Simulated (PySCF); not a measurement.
Gas-phase reaction: SbH3 + 3 C5H8 (cyclic) → Sb(CH3)3 + 3 C4H6 (butadiene)

Energies from PySCF, thermal terms from the rigid-rotor harmonic-oscillator model, ideal gas at 1 bar. † marks an energy on the PBE0/def2-TZVP geometry and frequencies; other levels use their own. MP2 and CCSD(T) freeze the core. All species are closed-shell singlets. B3LYP is the form with VWN-RPA correlation. Sb: scalar-relativistic def2 core potential, no spin-orbit coupling. MP2 isn't extrapolated to the basis-set limit; its ΔH°(298 K) is 203.6 kJ in def2-SVP and 136.8 kJ in def2-TZVPP. CCSD(T) isn't extrapolated to the basis-set limit. The harmonic model lacks anharmonicity and excited electronic states, which grow with temperature; levels with a mode under 35 cm⁻¹ are left out. Internal rotation in C4H6 (butadiene) is treated as a harmonic vibration of one conformer, which makes the entropy rough. Soft modes under 120 cm⁻¹ make the harmonic entropy rough for Sb(CH3)3.

```
level              ΔE electronic, kJ  ΔH°(298 K), kJ  ΔS°(298 K), J/K  ΔG°(2000 K), kJ
-----------------  -----------------  --------------  ---------------  ---------------
B3LYP/def2-TZVP†                  70              67               86             -161
BLYP/def2-TZVP†                   19              17               86             -212
CCSD(T)/def2-SVP†                184             181               86              -48
HF/def2-TZVP†                    100              98               86             -131
M06-2X/def2-TZVP†                111             109               86             -120
MP2/def2-SVP†                    206             204               86              -25
PBE/def2-SVP                     173             173               88              -56
r2SCAN/def2-TZVP†                117             114               86             -114
LDA/def2-TZVP†                   231             228               86                0
```
ΔH° is lowest at BLYP/def2-TZVP† and highest at LDA/def2-TZVP†. No reference value is set beside these.
